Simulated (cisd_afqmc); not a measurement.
Input (AFQMC/CISD/cc-pV(D+d)Z; cisd_afqmc is a phaseless AFQMC code with CISD trial states that reads the integrals written by the unnamed code): A basis named .json is the Basis Set Exchange file of that set.

Input for the unnamed code:
```python
import cisd_afqmc

open("ham.yaml", "w").write("""\
crystal:
  periodic: [false, false, false]
  atoms:
    - {symbol: Al, position_ang: [0.00000000, 0.00000000, 0.00000000]}
    - {symbol: Cl, position_ang: [0.00000000, 0.00000000, 2.00327036]}
    - {symbol: Cl, position_ang: [-0.00000000, -0.00000000, -2.00327036]}
basis:
  gaussian:
    orbitals: cc-pV_D+d_Z.json
total_charge: 1
magnetization: {spin_polarized: false}
correlation: {method: ccsd, electrons: outside_noble_gas, hamiltonian_folder: ham}
""")
rep = cisd_afqmc.dft("ham.yaml")
e_ccsd = rep["correlation"]["coupled_cluster"]["energy"]["hartree"]
out = cisd_afqmc.run("ham", e_ccsd, trial="CISD", walkers=100, populations=8, threads=8, dt=0.005, steps=40, early=24, settle=10, least=32,
    cut=5e-5, rank_cut=2e-4, target=0.0004, seconds=1500, seed=1, memory=17280, gpu=False)
```

Output:

```
orbitals 54, occupied [8], factors 328 of 725, rank of the doubles 139 of 368
E(HF) = -1160.769730
E(CCSD) on the cut factors = -1161.111646, shift to the whole factors -0.000008
Energy of the trial state on the determinant = -1161.111519
  tau behind 7.2 of longer steps, mean of the populations' last blocks
   2.0  -1161.12365
   4.0  -1161.12412
   6.0  -1161.12392
   8.0  -1161.12379
  10.0  -1161.12239
  12.0  -1161.12226
  14.0  -1161.12291
  16.0  -1161.12354
  18.0  -1161.12608
blocks 746 (0 outliers left out), error by blocks joined: 1: 0.00017, 2: 0.00021, 4: 0.00026, 8: 0.00031, 16: 0.00037
E(AFQMC/CISD) = -1161.12353 +/- 0.00037
```

The error still grows at the longest joins of blocks, or few joins were possible, so the printed bar may be too narrow.
